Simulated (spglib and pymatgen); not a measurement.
```cif
data_O12Pb4Te4
_chemical_formula_sum 'Te4 Pb4 O12'
_space_group_name_H-M_alt 'P41'
_space_group_IT_number 76
_space_group_name_Hall 'P 4w'
_cell_length_a 5.35031
_cell_length_b 5.35031
_cell_length_c 11.96787
_cell_angle_alpha 90.000
_cell_angle_beta 90.000
_cell_angle_gamma 90.000
loop_
_atom_site_label
_atom_site_type_symbol
_atom_site_symmetry_multiplicity
_atom_site_Wyckoff_symbol
_atom_site_fract_x
_atom_site_fract_y
_atom_site_fract_z
_atom_site_occupancy
Te1 Te 4 a 0.25225 0.25670 0.48960 1
Pb1 Pb 4 a 0.24308 0.24597 0.00039 1
O1 O 4 a 0.01929 0.61176 0.33799 1
O2 O 4 a 0.12357 0.47784 0.59640 1
O3 O 4 a 0.11916 0.06133 0.20084 1
```

### Question
Which lines does a powder of this crystal give with Cu Kα radiation (λ = 1.54184 Å)?

### Answer
Simulated powder pattern, Cu Kα, λ = 1.54184 Å (kinematic, ideal powder, no thermal factors, no anomalous dispersion; the 30 strongest lines at most, above 1 %, up to 2θ = 90°):

```csv
2θ (°),d (Å),I/Imax (%),hkl
18.16,4.884,6.5,(101)
27.90,3.198,100,(112)+(103)
29.86,2.992,18,(004)
33.50,2.675,27,(200)
38.36,2.346,3.8,(121)+(211)
41.32,2.185,2.5,(105)
44.14,2.052,3.1,(213)+(123)
45.48,1.994,28,(204)
48.10,1.892,12,(220)
51.82,1.764,18,(116)
54.20,1.692,1.1,(215)+(125)
56.51,1.629,1.0,(107)
56.52,1.628,30,(312)+(132)
57.65,1.599,13,(224)
62.04,1.496,2.5,(008)
70.39,1.338,3.5,(400)
72.38,1.306,6.5,(208)
73.38,1.290,13,(136)+(316)
77.33,1.234,5.9,(332)+(143)
78.30,1.221,5.4,(404)
80.24,1.196,5.6,(420)+(240)
82.14,1.173,4.6,(228)
85.00,1.141,4.3,(1 1 10)
87.89,1.111,8.1,(244)+(424)
```

The structure is the DFT-relaxed one (GGA, GGA+U or r2SCAN) of Materials Project entry mp-555021. Worked out with spglib and pymatgen to 0.01 Å.
